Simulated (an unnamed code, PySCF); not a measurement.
CH6AlAsO. Atoms are numbered in the order given.

```xyz
10

Al     0.8297     0.5975    -0.0521
As    -1.1329    -0.8171     0.1457
H     -0.2588    -2.0662     0.1100
H     -1.3225    -0.8122    -1.3697
C      0.9614     2.0993    -1.2951
H      1.1848     1.7325    -2.3119
H      1.7491     2.8199    -1.0228
H      0.0061     2.6457    -1.3609
O      2.0716     0.2018     1.0535
H      2.9009     0.6688     1.1676
```

Coordinates come from a PBE0-D3(BJ)/def2-SVP optimisation. The structure was generated by enumeration; whether it is a known compound was not checked. One conformer was computed; it need not be the lowest.

Vertical ionisation energy (IE) and electron affinity (EA) in eV. Rows of orbital energies are one-electron estimates. Where ΔSCF, EOM or ADC give a negative EA the extra electron is unbound and the value depends on the basis.

| level | IE | EA |
|---|---|---|
| −ε(HOMO), −ε(LUMO), CAM-B3LYP/def2-TZVP (PySCF) | ___ | ___ |
| −ε(HOMO), −ε(LUMO), PBE/def2-TZVP (PySCF) | 5.89 | 1.20 |
| ΔSCF, CAM-B3LYP/def2-SVPD (unnamed code), final states of multiplicity 2 and 2 | 9.08 | -0.61 |
| ΔSCF, PBE/def2-SVPD (unnamed code), final states of multiplicity 2 and 2 | 8.76 | -0.39 |

### Question
Some entries are withheld; supply them. (The exact figures need the calculation; the answer reports its results.)

### Answer

- −ε(HOMO), −ε(LUMO), CAM-B3LYP/def2-TZVP (PySCF), IE: 8.14
- −ε(HOMO), −ε(LUMO), CAM-B3LYP/def2-TZVP (PySCF), EA: -0.52

### Question
What vertical singlet–triplet gap does ΔSCF give with CAM-B3LYP/def2-SVPD (unnamed code) and with PBE/def2-SVPD (unnamed code)? (Estimate from the structure and the level; the computed values follow.)

### Answer
4.94 and 4.50 eV (triplet above singlet where positive).
